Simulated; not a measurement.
A set of related cells and their density of states at the Fermi level.

Cell A: a slab of Pt (fcc, Fm-3m) cut along (111), 9 atoms, hexagonal cell of 2.81 Å (6.8 Å²), symmetry P-3m1, 18.3 Å thick under 16 Å of vacuum, in-plane vectors held at the crystal's; planes from bottom to top: Pt × 9; all atoms within 0.5 Å of the crystal's sites, so no reconstruction; spin state with PBE: run without spin, k-point mesh 19×19×1.
```yaml
crystal:
  lattice:
    - [2.80850, 0.00000, 0.00000]
    - [1.40425, 2.43224, 0.00000]
    - [0.00000, 0.00000, 34.34508]
  atoms:
    - { symbol: Pt, position: [0.33333, 0.33333, 0.23306] }
    - { symbol: Pt, position: [0.66667, 0.66667, 0.30028] }
    - { symbol: Pt, position: [0.00000, 0.00000, 0.36667] }
    - { symbol: Pt, position: [0.33333, 0.33333, 0.43322] }
    - { symbol: Pt, position: [0.66667, 0.66667, 0.50000] }
    - { symbol: Pt, position: [0.00000, 0.00000, 0.56678] }
    - { symbol: Pt, position: [0.33333, 0.33333, 0.63333] }
    - { symbol: Pt, position: [0.66667, 0.66667, 0.69972] }
    - { symbol: Pt, position: [0.00000, 0.00000, 0.76694] }
```

Cell B: a slab of Pt (fcc, Fm-3m) cut along (111), 10 atoms, hexagonal cell of 2.81 Å (6.8 Å²), symmetry P3m1, 19.3 Å thick under 16 Å of vacuum, in-plane vectors held at the crystal's; planes from bottom to top: Pt × 9 | H, its two faces unlike (dipole correction applied); added, foreign or displaced atoms, above the top plane: H bound to 3 Pt at 1.86 Å; spin state with PBE: run without spin, k-point mesh 19×19×1.
```
CELL_PARAMETERS angstrom
      2.80850     0.00000     0.00000
      1.40425     2.43224     0.00000
      0.00000     0.00000    35.25697
ATOMIC_POSITIONS crystal
  Pt 0.33333 0.33333 0.22649
  Pt 0.66667 0.66667 0.29198
  Pt 0.00000 0.00000 0.35665
  Pt 0.33333 0.33333 0.42149
  Pt 0.66667 0.66667 0.48650
  Pt 0.00000 0.00000 0.55153
  Pt 0.33333 0.33333 0.61639
  Pt 0.66667 0.66667 0.68171
  Pt 0.00000 0.00000 0.74919
  H  0.33333 0.33333 0.77478
```

Computed with an electronic-structure code (plane waves, PAW), its PAW set soft_1, cutoff 420 eV, 500 eV for r2SCAN. The structures are at rest with PBE, within the held lattices; other levels are single points on them. Neutral cells; Fermi-Dirac smearing of at most 0.10 eV in the solids, energies taken to zero width. The lattices are those relaxed with PBE, so at other levels the solids can be strained, which adds to the spread. The structures are the rest points that the relaxations reached, not proven lowest. The runs are scalar-relativistic, without spin-orbit coupling. Values are for these cell sizes. A dispersion term ran beside these levels; it doesn't touch the electrons. Both spins, broadened by a Gaussian of 0.2 eV on the run's mesh.

### Question
Predict the density of states at the Fermi level (states/eV per atom) of each cell with PBE.

### Answer
```json
[
 {"system": "A", "PBE": "1.8"},
 {"system": "B", "PBE": "1.5"}
]
```

With PBE the value of A exceeds that of B by 0.3 states/eV per atom.

### Question
And at the other levels?

### Answer
```json
[
 {"system": "A", "r2SCAN": "1.7"},
 {"system": "B", "r2SCAN": "1.4"}
]
```

With r2SCAN the value of A exceeds that of B by 0.3 states/eV per atom.

The program is an electronic-structure code.
